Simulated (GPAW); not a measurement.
# C/Al(100): work function by functional and basis

How far do functional and basis move the work function of C/Al(100)?

Program: GPAW 26.7.0. Level of theory: GPAW, PAW setups; slab in vacuum, relaxation, in the first sound run; inputs show where later runs differ. Results are calculated unless marked as measured.

### 1. Starting point

The cell holds 5 atoms: 4 Al and 1 C. Cell: a = 2.864 Å, b = 2.864 Å, c = 22.575 Å, α = 90.0°, β = 90.0°, γ = 90.0°. Vacuum lies along c.

### 2. Relaxation

The atoms are relaxed first, since the surface dipole, and with it the work function, follows the positions of the outer layers. The lowest 2 atoms are held at bulk positions and keep their forces.

run.py reads:

```python
import json
import numpy as np
from ase import Atoms
from ase.constraints import FixAtoms
from ase.optimize import BFGS
from gpaw import GPAW, PW

slab = Atoms(
    ['Al', 'Al', 'Al', 'Al', 'C'],
    positions=[
        [1.43189, 1.43189, 8.00000],
        [0.00000, 0.00000, 10.02500],
        [1.43189, 1.43189, 12.05000],
        [0.00000, 0.00000, 14.07500],
        [1.43189, 1.43189, 14.57500]],
    cell=[[2.86378, 0.0, 0.0], [0.0, 2.86378, 0.0], [0.0, 0.0, 22.575]],
    pbc=[True, True, False])

slab.calc = GPAW(mode=PW(500), xc='PBE', kpts={'size': (11, 11, 1), 'gamma': True},
                 occupations={'name': 'fermi-dirac', 'width': 0.1}, nbands='200%',
                 convergence={'density': 1e-05}, maxiter=200,
                 poissonsolver={'dipolelayer': 'xy'},
                 symmetry={'tolerance': 1e-3, 'extra_ids': [1, 1, 0, 0, 0]}, txt='slab.txt')
result = {}
slab.set_constraint(FixAtoms([0, 1]))
path = []
opt = BFGS(slab, maxstep=0.2)
opt.attach(lambda: path.append((slab.get_potential_energy(), slab.positions.tolist(), slab.get_forces().tolist())))
result['relaxed'] = bool(opt.run(fmax=0.03, steps=40))
result['path'] = path
energy = slab.get_potential_energy()
fermi = slab.calc.get_fermi_level()
v = slab.calc.get_electrostatic_potential().mean((0, 1)) - fermi
n = slab.calc.get_pseudo_density().mean((0, 1))
L = slab.cell[2, 2]
z = np.arange(len(v)) * L / len(v)
low, high = slab.positions[:, 2].min(), slab.positions[:, 2].max()
below, above = np.interp([low - 5.8, high + 5.8], z, v)
slopes = [np.interp(x, z, np.gradient(v, z)) for x in (low - 5.8, high + 5.8)]
eps = np.array([[slab.calc.get_eigenvalues(k, s) for k in range(len(slab.calc.get_ibz_k_points()))]
                for s in range(slab.calc.get_number_of_spins())]) - fermi
top, bottom = eps[eps < 0].max(), eps[eps > 0].min()
dipole = slab.get_dipole_moment()[2]
print(f'energy {energy:.4f} eV, Fermi level {fermi:.4f} eV, dipole {dipole:.5f} e A')
print(f'potential 5.8 A off the faces, from the Fermi level: lower {below:.4f} eV, upper {above:.4f} eV')
print(f'slope of the potential there: lower {slopes[0]:.5f}, upper {slopes[1]:.5f} eV/A')
print(f'nearest levels on the mesh: {top:.4f} and {bottom:.4f} eV')
print('magnetic moment', round(slab.get_magnetic_moment(), 3))
result.update(energy=energy, fermi=fermi, dipole=dipole, below=below, above=above, slopes=slopes, edges=[top, bottom],
              z=z.tolist(), v=v.tolist(), n=n.tolist(), positions=slab.positions.tolist(),
              forces=slab.get_forces(apply_constraint=False).tolist(), moments=slab.get_magnetic_moments().tolist())
json.dump(result, open('result.json', 'w'))
```

Run with:

```console
$ OMP_NUM_THREADS=1 OPENBLAS_NUM_THREADS=1 python run.py
```

Log:

```text
Step          Energy          fmax
BFGS:    0      -21.384465        2.222762
BFGS:    1      -21.502775        2.174761
BFGS:    2      -22.083129        1.480096
BFGS:    3      -22.193962        0.872332
BFGS:    4      -22.232948        0.430776
BFGS:    5      -22.237403        0.326751
BFGS:    6      -22.243316        0.380808
BFGS:    7      -22.251830        0.357744
BFGS:    8      -22.262593        0.525720
BFGS:    9      -22.271364        0.595108
BFGS:   10      -22.279401        0.535466
BFGS:   11      -22.292422        0.384914
BFGS:   12      -22.309825        0.386033
BFGS:   13      -22.321159        0.256429
BFGS:   14      -22.324979        0.048139
BFGS:   15      -22.325177        0.003688
energy -22.2976 eV, Fermi level 0.5999 eV, dipole 0.04404 e A
potential 5.8 A off the faces, from the Fermi level: lower 4.1530 eV, upper 3.1810 eV
slope of the potential there: lower -0.00012, upper -0.00000 eV/A
nearest levels on the mesh: -0.0116 and 0.1292 eV
magnetic moment 0.0
```

Wall time 7.5 min (1 thread of Arm Neoverse V1, shared host); peak memory 0.22 GiB.

Relaxation path:

```csv
step,energy less that of the first step (eV),largest force (eV/Å)
1,0.0000,2.2228
2,-0.1184,2.1748
3,-0.7025,1.4801
4,-0.8154,0.8723
5,-0.8548,0.4308
6,-0.8594,0.3268
7,-0.8656,0.3808
8,-0.8746,0.3577
9,-0.8863,0.5257
10,-0.8957,0.5951
11,-0.9043,0.5355
12,-0.9180,0.3849
13,-0.9357,0.3860
14,-0.9464,0.2564
15,-0.9502,0.0481
16,-0.9506,0.0037
```

The atoms that moved most (Å):

```csv
atom,dx,dy,dz,length
C5,0.000,0.000,-0.638,0.638
Al3,0.000,0.000,-0.132,0.132
Al4,0.000,0.000,-0.025,0.025
```

Final coordinates:

```xyz
5
Lattice="2.8638 0.0000 0.0000 0.0000 2.8638 0.0000 0.0000 0.0000 22.5750" Properties=species:S:1:pos:R:3
Al    1.4319    1.4319    8.0000
Al    0.0000    0.0000   10.0250
Al    1.4319    1.4319   11.9177
Al    0.0000    0.0000   14.0503
C     1.4319    1.4319   13.9366
```

Numbers from this step:

- dipole along the normal: 0.04404 e·Å
- levels nearest the Fermi level on the mesh: -0.01163, 0.1292 eV from the Fermi level
- upper work function: 3.181 eV
- lower work function: 4.153 eV

Electrostatic potential energy of an electron (without an applied field's), less the Fermi level, planar mean against z:

```csv
z (Å),"electrostatic potential energy of an electron (without an applied field's), less the Fermi level, planar mean (eV)"
0.0,3.67
0.5,4.15
1.0,4.15
1.5,4.15
2.0,4.15
2.5,4.15
3.0,4.15
3.5,4.15
4.0,4.15
4.5,4.15
5.0,4.13
5.5,4.07
6.0,3.85
6.5,3.07
7.0,0.538
7.5,-6.10
8.0,-13.3
8.5,-6.53
9.0,-2.02
9.5,-6.17
10.0,-13.4
10.5,-7.34
11.0,-2.98
11.5,-8.15
12.0,-13.3
12.5,-5.33
13.0,-1.49
13.5,-9.14
14.0,-23.6
14.5,-8.95
15.0,-0.218
15.5,2.30
16.0,2.96
16.5,3.12
17.0,3.17
17.5,3.18
18.0,3.18
18.5,3.18
19.0,3.18
19.5,3.18
20.0,3.18
20.5,3.18
21.0,3.18
21.5,3.18
22.0,3.18
```

Pseudo valence density, planar mean against z:

```csv
z (Å),"pseudo valence density, planar mean (e/Å³)"
3.5,1.6e-5
4.0,6.1e-5
4.5,2.3e-4
5.0,8.7e-4
5.5,0.00318
6.0,0.0111
6.5,0.0362
7.0,0.0922
7.5,0.160
8.0,0.134
8.5,0.194
9.0,0.195
9.5,0.197
10.0,0.137
10.5,0.202
11.0,0.221
11.5,0.208
12.0,0.133
12.5,0.180
13.0,0.244
13.5,0.456
14.0,0.545
14.5,0.374
15.0,0.131
15.5,0.0367
16.0,0.00922
16.5,0.00240
17.0,6.2e-4
17.5,1.6e-4
18.0,4.3e-5
```

The relaxation lowered the energy of the cell by 0.951 eV (energies extrapolated to zero smearing; the optimiser's log prints free energies). The largest force left on a free atom is 0.0037 eV/Å.

### 3. The slab's potential

With the geometry fixed, the planar mean of the potential gives the vacuum level on each side.

This step: GPAW, PAW setups; slab in vacuum (GPAW 26.7.0).

run.py, as its differences from that of step 2:

```diff
@@ -3,4 +3,2 @@
 from ase import Atoms
-from ase.constraints import FixAtoms
-from ase.optimize import BFGS
 from gpaw import GPAW, PW
@@ -12,5 +10,5 @@
         [0.00000, 0.00000, 10.02500],
-        [1.43189, 1.43189, 12.05000],
-        [0.00000, 0.00000, 14.07500],
-        [1.43189, 1.43189, 14.57500]],
+        [1.43189, 1.43189, 11.91769],
+        [-0.00000, 0.00000, 14.05027],
+        [1.43189, 1.43189, 13.93661]],
     cell=[[2.86378, 0.0, 0.0], [0.0, 2.86378, 0.0], [0.0, 0.0, 22.575]],
@@ -22,10 +20,4 @@
                  poissonsolver={'dipolelayer': 'xy'},
-                 symmetry={'tolerance': 1e-3, 'extra_ids': [1, 1, 0, 0, 0]}, txt='slab.txt')
+                 symmetry={'tolerance': 1e-3}, txt='slab.txt')
 result = {}
-slab.set_constraint(FixAtoms([0, 1]))
-path = []
-opt = BFGS(slab, maxstep=0.2)
-opt.attach(lambda: path.append((slab.get_potential_energy(), slab.positions.tolist(), slab.get_forces().tolist())))
-result['relaxed'] = bool(opt.run(fmax=0.03, steps=40))
-result['path'] = path
 energy = slab.get_potential_energy()
```

Log:

```text
energy -22.2985 eV, Fermi level 0.6041 eV, dipole 0.04428 e A
potential 5.8 A off the faces, from the Fermi level: lower 4.1517 eV, upper 3.1740 eV
slope of the potential there: lower -0.00012, upper -0.00000 eV/A
nearest levels on the mesh: -0.0262 and 0.1269 eV
magnetic moment 0.0
```

Elapsed: 39 s, on 1 thread; peak memory 0.21 GiB.

Numbers from this step:

- dipole along the normal: 0.04428 e·Å
- levels nearest the Fermi level on the mesh: -0.02615, 0.1269 eV from the Fermi level
- upper work function: 3.174 eV
- lower work function: 4.152 eV

The electrostatic potential energy of an electron (without an applied field's), less the Fermi level, planar mean by z:

```csv
z (Å),"electrostatic potential energy of an electron (without an applied field's), less the Fermi level, planar mean (eV)"
0.0,3.66
0.5,4.15
1.0,4.15
1.5,4.15
2.0,4.15
2.5,4.15
3.0,4.15
3.5,4.15
4.0,4.15
4.5,4.15
5.0,4.13
5.5,4.07
6.0,3.85
6.5,3.07
7.0,0.537
7.5,-6.10
8.0,-13.3
8.5,-6.53
9.0,-2.03
9.5,-6.17
10.0,-13.4
10.5,-7.34
11.0,-2.98
11.5,-8.15
12.0,-13.3
12.5,-5.34
13.0,-1.50
13.5,-9.15
14.0,-23.6
14.5,-8.96
15.0,-0.227
15.5,2.30
16.0,2.95
16.5,3.12
17.0,3.16
17.5,3.17
18.0,3.17
18.5,3.17
19.0,3.17
19.5,3.17
20.0,3.17
20.5,3.17
21.0,3.17
21.5,3.17
22.0,3.17
```

The pseudo valence density, planar mean oscillates, so the rows of the table below give means over windows of 1 Å about each position, cut where the curve ends. Its maxima inside the range that stand out by 2 % of the span (Å: e/Å³): 7.5: 0.162, 9.4: 0.201, 11.3: 0.224, 13.9: 0.555. Its minima: 7.9: 0.132, 10.0: 0.135, 12.0: 0.132.

The pseudo valence density, planar mean by z; means over each step:

```csv
z (Å),"pseudo valence density, planar mean (e/Å³)"
3,5.5e-6
4,8.1e-5
5,0.00116
6,0.0143
7,0.0949
8,0.155
9,0.197
10,0.167
11,0.217
12,0.160
13,0.272
14,0.501
15,0.157
16,0.0129
17,8.5e-4
18,5.6e-5
19,4.2e-6
```

The potential is flat to 1.2e-4 eV/Å where it is read, so the vacuum is wide enough.

### 4. Self-consistent run: xc = "LDA"

The same geometry under LDA, to see how far the functional moves the levels against the vacuum.

run.py, as its differences from that of step 3:

```diff
@@ -16,3 +16,3 @@
 
-slab.calc = GPAW(mode=PW(500), xc='PBE', kpts={'size': (11, 11, 1), 'gamma': True},
+slab.calc = GPAW(mode=PW(500), xc='LDA', kpts={'size': (11, 11, 1), 'gamma': True},
                  occupations={'name': 'fermi-dirac', 'width': 0.1}, nbands='200%',
```

Log:

```text
energy -24.9136 eV, Fermi level 0.3871 eV, dipole 0.03760 e A
potential 5.8 A off the faces, from the Fermi level: lower 4.2980 eV, upper 3.4678 eV
slope of the potential there: lower -0.00012, upper -0.00001 eV/A
nearest levels on the mesh: -0.0160 and 0.1317 eV
magnetic moment 0.0
```

It took 37 s on 1 thread; peak memory 0.2 GiB.

This step gave:

```
dipole along the normal                    : 0.03760 e·Å
levels nearest the Fermi level on the mesh : -0.01602, 0.1317 eV from the Fermi level
upper work function                        : 3.468 eV
lower work function                        : 4.298 eV
```

The electrostatic potential energy of an electron (without an applied field's), less the Fermi level, planar mean oscillates, so the rows of the table below give means over windows of 1 Å about each position, cut where the curve ends. Its maxima inside the range that stand out by 2 % of the span (Å: eV): 9.0: -1.81, 11.0: -2.78, 13.0: -1.22. Its minima: 8.0: -13.1, 10.1: -13.3, 11.9: -13.4, 14.0: -23.4.

Table of electrostatic potential energy of an electron (without an applied field's), less the Fermi level, planar mean by z; means over each step:

```csv
z (Å),"electrostatic potential energy of an electron (without an applied field's), less the Fermi level, planar mean (eV)"
0,4.14
1,4.30
2,4.30
3,4.30
4,4.30
5,4.27
6,3.90
7,-0.0250
8,-10.3
9,-3.31
10,-10.6
11,-4.45
12,-10.5
13,-3.19
14,-17.1
15,-0.992
16,3.16
17,3.45
18,3.47
19,3.47
20,3.47
21,3.47
22,3.51
```

Table of pseudo valence density, planar mean by z:

z (Å), pseudo valence density, planar mean (e/Å³) and a bar:
```
      3.5      0.000 
      4.0      0.000 
      4.5      0.000 
      5.0      0.001 
      5.5      0.003 
      6.0      0.011 #
      6.5      0.036 ##
      7.0      0.091 #####
      7.5      0.161 #########
      8.0      0.133 #######
      8.5      0.195 ###########
      9.0      0.194 ###########
      9.5      0.197 ###########
     10.0      0.136 #######
     10.5      0.202 ###########
     11.0      0.220 ############
     11.5      0.209 ###########
     12.0      0.132 #######
     12.5      0.181 ##########
     13.0      0.243 #############
     13.5      0.456 #########################
     14.0      0.545 ##############################
     14.5      0.373 #####################
     15.0      0.131 #######
     15.5      0.037 ##
     16.0      0.009 #
     16.5      0.002 
     17.0      0.001 
     17.5      0.000 
     18.0      0.000
```

Force by atom:

```csv
atom,x (eV/Å),y (eV/Å),z (eV/Å),size
Al1,0.000,0.000,0.130,0.130
Al2,0.000,0.000,0.072,0.072
Al3,0.000,0.000,0.146,0.146
Al4,0.000,0.000,-0.054,0.054
C5,0.000,0.000,-0.295,0.295
```

The upper face's work function is 3.468 eV, against 3.174 eV in the first plane-wave PBE run at this geometry.

### 5. OptPBE vdW: xc = "optPBE-vdW"

The same geometry under optPBE-vdW, to see how far the functional moves the levels against the vacuum (the van der Waals functionals take revPBE setups).

run.py, as its differences from that of step 4:

```diff
@@ -16,3 +16,3 @@
 
-slab.calc = GPAW(mode=PW(500), xc='LDA', kpts={'size': (11, 11, 1), 'gamma': True},
+slab.calc = GPAW(mode=PW(500), xc='optPBE-vdW', kpts={'size': (11, 11, 1), 'gamma': True},
                  occupations={'name': 'fermi-dirac', 'width': 0.1}, nbands='200%',
```

Log:

```text
energy -44.0790 eV, Fermi level 0.5260 eV, dipole 0.04137 e A
potential 5.8 A off the faces, from the Fermi level: lower 4.2685 eV, upper 3.3550 eV
slope of the potential there: lower -0.00014, upper 0.00004 eV/A
nearest levels on the mesh: -0.0388 and 0.1364 eV
magnetic moment 0.0
```

Elapsed: 52 s, on 1 thread; peak memory 0.35 GiB.

This step gave:

* dipole along the normal: 0.04137 e·Å
* levels nearest the Fermi level on the mesh: -0.03883, 0.1364 eV from the Fermi level
* upper work function: 3.355 eV
* lower work function: 4.269 eV

The upper face's work function is 3.355 eV, against 3.174 eV in the first plane-wave PBE run at this geometry.

### 6. Self-consistent run: xc = "vdW-DF2"

The same geometry under vdW-DF2, to see how far the functional moves the levels against the vacuum (the van der Waals functionals take revPBE setups).

run.py, as its differences from that of step 5:

```diff
@@ -16,3 +16,3 @@
 
-slab.calc = GPAW(mode=PW(500), xc='optPBE-vdW', kpts={'size': (11, 11, 1), 'gamma': True},
+slab.calc = GPAW(mode=PW(500), xc='vdW-DF2', kpts={'size': (11, 11, 1), 'gamma': True},
                  occupations={'name': 'fermi-dirac', 'width': 0.1}, nbands='200%',
```

Log:

```text
energy -115.1000 eV, Fermi level 0.4833 eV, dipole 0.03752 e A
potential 5.8 A off the faces, from the Fermi level: lower 4.2852 eV, upper 3.4563 eV
slope of the potential there: lower -0.00021, upper 0.00044 eV/A
nearest levels on the mesh: -0.0172 and 0.0908 eV
magnetic moment 0.0
```

Run time: 2.5 min. Hardware: 1 thread; peak memory 0.35 GiB.

Numbers from this step:

```
dipole along the normal                    : 0.03752 e·Å
levels nearest the Fermi level on the mesh : -0.01716, 0.09083 eV from the Fermi level
upper work function                        : 3.456 eV
lower work function                        : 4.285 eV
```

The upper face's work function is 3.456 eV, against 3.174 eV in the first plane-wave PBE run at this geometry.

### 7. Self-consistent run: xc = "RPBE"

The same geometry under RPBE, to see how far the functional moves the levels against the vacuum.

run.py, as its differences from that of step 6:

```diff
@@ -16,3 +16,3 @@
 
-slab.calc = GPAW(mode=PW(500), xc='vdW-DF2', kpts={'size': (11, 11, 1), 'gamma': True},
+slab.calc = GPAW(mode=PW(500), xc='RPBE', kpts={'size': (11, 11, 1), 'gamma': True},
                  occupations={'name': 'fermi-dirac', 'width': 0.1}, nbands='200%',
```

Log:

```text
energy -20.8820 eV, Fermi level 0.6991 eV, dipole 0.04718 e A
potential 5.8 A off the faces, from the Fermi level: lower 4.0912 eV, upper 3.0497 eV
slope of the potential there: lower -0.00012, upper 0.00001 eV/A
nearest levels on the mesh: -0.0099 and 0.1283 eV
magnetic moment 0.0
```

Run time: 33 s. Hardware: 1 thread; peak memory 0.21 GiB.

This step gave:

```
dipole along the normal                    : 0.04718 e·Å
levels nearest the Fermi level on the mesh : -0.009945, 0.1283 eV from the Fermi level
upper work function                        : 3.050 eV
lower work function                        : 4.091 eV
```

The electrostatic potential energy of an electron (without an applied field's), less the Fermi level, planar mean oscillates, so the rows of the table below give means over windows of 1 Å about each position, cut where the curve ends. Its maxima inside the range that stand out by 2 % of the span (Å: eV): 9.0: -2.08, 11.0: -3.08, 13.0: -1.52. Its minima: 8.0: -13.4, 10.1: -13.6, 11.9: -13.7, 14.0: -23.7.

Table of electrostatic potential energy of an electron (without an applied field's), less the Fermi level, planar mean by z; means over each step:

z (Å), electrostatic potential energy of an electron (without an applied field's), less the Fermi level, planar mean (eV) and a bar from the least value:
```
        0        3.9 ##############################
        1        4.1 ##############################
        2        4.1 ##############################
        3        4.1 ##############################
        4        4.1 ##############################
        5        4.1 ##############################
        6        3.7 #############################
        7       -0.2 ########################
        8      -10.6 ##########
        9       -3.6 ###################
       10      -10.9 #########
       11       -4.8 ##################
       12      -10.8 #########
       13       -3.5 ###################
       14      -17.5 
       15       -1.4 ######################
       16        2.7 ############################
       17        3.0 #############################
       18        3.0 #############################
       19        3.0 #############################
       20        3.0 #############################
       21        3.0 #############################
       22        3.1 #############################
```

The upper face's work function is 3.050 eV, against 3.174 eV in the first plane-wave PBE run at this geometry.

### 8. Self-consistent run: xc = "revPBE"

The same geometry under revPBE, to see how far the functional moves the levels against the vacuum.

run.py, as its differences from that of step 7:

```diff
@@ -16,3 +16,3 @@
 
-slab.calc = GPAW(mode=PW(500), xc='RPBE', kpts={'size': (11, 11, 1), 'gamma': True},
+slab.calc = GPAW(mode=PW(500), xc='revPBE', kpts={'size': (11, 11, 1), 'gamma': True},
                  occupations={'name': 'fermi-dirac', 'width': 0.1}, nbands='200%',
```

Log:

```text
energy -21.0859 eV, Fermi level 0.6865 eV, dipole 0.04677 e A
potential 5.8 A off the faces, from the Fermi level: lower 4.0918 eV, upper 3.0594 eV
slope of the potential there: lower -0.00012, upper 0.00000 eV/A
nearest levels on the mesh: -0.0106 and 0.1287 eV
magnetic moment 0.0
```

Elapsed: 39 s, on 1 thread; peak memory 0.21 GiB.

Numbers from this step:

* dipole along the normal: 0.04677 e·Å
* levels nearest the Fermi level on the mesh: -0.01064, 0.1287 eV from the Fermi level
* upper work function: 3.059 eV
* lower work function: 4.092 eV

The upper face's work function is 3.059 eV, against 3.174 eV in the first plane-wave PBE run at this geometry.

[end of part 1 of 2]

[Logs are printed without paths, hosts, clocks, repeated set-up lines and the standing remarks that a program may print on its own settings, such as how far it seeks lower states.]

[Hosts, paths, dates, database ids (printed as entryN), source tags and the programs' standing remarks are cut or masked in the printed files.]
